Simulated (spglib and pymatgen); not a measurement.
Total pair distribution g(r) of the ideal crystal, all pairs weighted alike, broadened by a Gaussian of σ = 0.08 Å:

```
r (Å) | g(r)
      1.6 |  0.00
      1.7 | # 0.05
      1.8 | ###### 0.56
      1.9 | ################### 1.79
      2.0 | ############################## 2.73
      2.1 | ############################# 2.70
      2.2 | ############### 1.42
      2.3 | ##### 0.49
      2.4 | ## 0.17
      2.5 | ## 0.15
      2.6 | ##### 0.48
      2.7 | ########### 1.03
      2.8 | #################### 1.86
      2.9 | ############################## 2.77
      3.0 | ###################### 2.05
      3.1 | ########### 1.01
      3.2 | ##### 0.44
      3.3 | ### 0.28
      3.4 | ######## 0.78
      3.5 | ############# 1.21
      3.6 | ########### 1.06
      3.7 | ######### 0.87
      3.8 | ##### 0.47
      3.9 | ## 0.22
      4.0 | #### 0.38
      4.1 | ######## 0.71
      4.2 | ###### 0.57
      4.3 | ##### 0.45
      4.4 | ########### 1.02
      4.5 | ################### 1.75
      4.6 | ####################### 2.15
      4.7 | ##################### 1.93
      4.8 | ########### 1.05
      4.9 | ############# 1.17
      5.0 | ######################### 2.32
      5.1 | ###################### 2.01
      5.2 | ######## 0.74
      5.3 | ## 0.21
      5.4 | # 0.06
      5.5 |  0.04
      5.6 | # 0.14
      5.7 | ##### 0.45
      5.8 | ######### 0.85
      5.9 | ######### 0.84
      6.0 | ########### 1.04
```

Q: To which candidate does the pair distribution belong?
A. LiNiO2, R-3m, hexagonal axes (No. 166), a = b = 2.8573 Å, c = 14.0616 Å, α = β = 90.00°, γ = 120.00°
B. LiNiO2, P1 (No. 1), a = 4.9987 Å, b = 5.0158 Å, c = 5.0641 Å, α = 71.03°, β = 79.95°, γ = 60.93°
C. Li2NiO2, P-3m1 (No. 164), a = b = 3.0900 Å, c = 4.9887 Å, α = β = 90.00°, γ = 120.00°
D. Li2NiO3, C2/m (No. 12), a = 4.8343 Å, b = 8.3664 Å, c = 4.9289 Å, α = γ = 90.00°, β = 109.33°

A: B, LiNiO2, P1 (No. 1), a = 4.9987 Å, b = 5.0158 Å, c = 5.0641 Å, α = 71.03°, β = 79.95°, γ = 60.93°

Other candidates: LiNiO2, DFT-relaxed, Materials Project mp-25411; Li2NiO2, DFT-relaxed, Materials Project mp-19308; Li2NiO3, DFT-relaxed, Materials Project mp-556550.

Coordinates from mp-2348641 of the Materials Project (computed, not measured). Analysis: spglib and pymatgen, 0.01 Å.
